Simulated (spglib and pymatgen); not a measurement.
## Dy2Mn2O7: one structure

```cif
data_Dy16Mn16O56
_chemical_formula_sum 'Dy16 Mn16 O56'
_space_group_name_H-M_alt 'Fd-3m :1'
_space_group_IT_number 227
_space_group_name_Hall 'F 4d 2 3 -1d'
_cell_length_a 9.89757
_cell_length_b 9.89757
_cell_length_c 9.89757
_cell_angle_alpha 90.000
_cell_angle_beta 90.000
_cell_angle_gamma 90.000
loop_
_atom_site_label
_atom_site_type_symbol
_atom_site_symmetry_multiplicity
_atom_site_Wyckoff_symbol
_atom_site_fract_x
_atom_site_fract_y
_atom_site_fract_z
_atom_site_occupancy
Dy1 Dy 16 d 0.62500 0.62500 0.62500 1
Mn1 Mn 16 c 0.12500 0.12500 0.12500 1
O1 O 48 f 0.00000 0.00000 0.20300 1
O2 O 8 b 0.50000 0.50000 0.50000 1
```

Q: With the formal charges Dy +3, Mn +4, O -2, give the electrostatic site potentials and the Ewald energy per formula unit.

A: Ewald energy -452.53 eV per Dy2Mn2O7 (-43663 kJ/mol). Potentials: Dy (16d) -31.53 V, Mn (16c) -46.68 V, O (48f) 24.55 V, O (8b) 23.94 V (zero of potential: the cell average). This is the point-charge term alone, without repulsion, polarisation or covalency.

Structure: Materials Project mp-755869, relaxed with DFT. (spglib and pymatgen; tolerance 0.01 Å.)
